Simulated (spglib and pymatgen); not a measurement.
An unreduced description of a crystal follows.

```
Lu2Ru2O7
1.0
   -3.95280    -2.35496     5.45287
    9.01556    10.21373    10.94646
    2.68821     7.15843     9.70789
Lu O Ru
4 14 4
Direct
  0.03282   0.84726   0.55944
  0.03282   0.84726   0.05944
  0.53282   0.34726   0.05944
  0.53282   0.84726   0.55944
  0.53282   0.93593   0.63210
  0.96016   0.61327   0.20476
  0.53282   0.75859   0.48678
  0.10548   0.50859   0.48678
  0.96016   0.18593   0.63210
  0.10548   0.33125   0.91412
  0.53282   0.47226   0.05944
  0.10548   0.75859   0.48678
  0.53282   0.50859   0.48678
  0.53282   0.22226   0.05944
  0.10548   0.08125   0.91412
  0.96016   0.93593   0.63210
  0.96016   0.36327   0.20476
  0.53282   0.18593   0.63210
  0.03282   0.34726   0.05944
  0.53282   0.34726   0.55944
  0.03282   0.34726   0.55944
  0.53282   0.84726   0.05944
```

Q: What is the symmetry of this crystal? Give space group, standard cell and sites.

A: Cubic, point group m-3m, Pearson symbol cF88; the primitive cell holds 22 atoms. Sites, in one of the equivalent choices of origin:

Space group Fd-3m, origin choice 1 (No. 227); a = 10.0900 Å, b = 10.0900 Å, c = 10.0900 Å, α = 90.00°, β = 90.00°, γ = 90.00°

```csv
atom,site,symmetry,x,y,z
Lu,16d,.-3m,0.6250,0.6250,0.6250
Ru,16c,.-3m,0.1250,0.1250,0.1250
O,48f,2.mm,0.0000,0.0000,0.2137
O,8b,-43m,0.5000,0.5000,0.5000
```

Coordinates from mp-557903 of the Materials Project (computed, not measured). Worked out with spglib and pymatgen to 0.01 Å.
